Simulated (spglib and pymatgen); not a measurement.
```cif
data_Se4TiZr
_chemical_formula_sum 'Zr1 Ti1 Se4'
_space_group_name_H-M_alt 'P2/m'
_space_group_IT_number 10
_space_group_name_Hall '-P 2y'
_cell_length_a 6.39785
_cell_length_b 3.67943
_cell_length_c 6.66077
_cell_angle_alpha 90.000
_cell_angle_beta 90.212
_cell_angle_gamma 90.000
loop_
_space_group_symop_operation_xyz
  'x, y, z'
  '-x, -y, -z'
  '-x, y, -z'
  'x, -y, z'
loop_
_atom_site_label
_atom_site_type_symbol
_atom_site_symmetry_multiplicity
_atom_site_Wyckoff_symbol
_atom_site_fract_x
_atom_site_fract_y
_atom_site_fract_z
_atom_site_occupancy
Zr1 Zr 1 e 0.50000 0.50000 0.00000 1
Ti1 Ti 1 a 0.00000 0.00000 0.00000 1
Se1 Se 2 m 0.32136 0.00000 0.23905 1
Se2 Se 2 n 0.15362 0.50000 0.76939 1
```

Question: Compute the powder pattern for neutron radiation (λ = 1.5401 Å).

Answer: Simulated powder pattern, neutron, λ = 1.5401 Å (kinematic, ideal powder, no thermal factors, coherent scattering alone; the 30 strongest lines at most, above 1 %, up to 2θ = 90°):

| 2θ (°) | I/Imax (%) | hkl |
|---|---|---|
| 13.83 | 20 | (100) |
| 26.74 | 58 | (002) |
| 27.67 | 19 | (011) |
| 27.94 | 21 | (110) |
| 30.93 | 36 | (-2 0 1) |
| 31.02 | 50 | (201) |
| 31.03 | 100 | (-1 1 1) |
| 31.08 | 73 | (111) |
| 37.20 | 18 | (210) |
| 39.02 | 45 | (-1 1 2) |
| 39.07 | 22 | (202) |
| 49.34 | 60 | (310) |
| 49.49 | 32 | (020) |
| 49.85 | 28 | (-2 0 3) |
| 50.04 | 67 | (113)+(203) |
| 55.09 | 23 | (004) |
| 56.91 | 27 | (-3 1 2) |
| 57.08 | 29 | (312) |
| 57.13 | 30 | (022) |
| 59.51 | 23 | (-2 2 1) |
| 59.57 | 32 | (221) |
| 64.79 | 19 | (222) |
| 72.88 | 32 | (-2 2 3) |
| 76.91 | 26 | (-3 1 4) |
| 77.18 | 29 | (024) |
| 77.21 | 29 | (314) |
| 77.64 | 20 | (115) |
| 80.78 | 20 | (511) |
| 80.79 | 19 | (-4 2 1) |
| 81.02 | 21 | (-1 3 1) |

Structure: Materials Project mp-570062, relaxed with DFT. (spglib and pymatgen; tolerance 0.01 Å.)
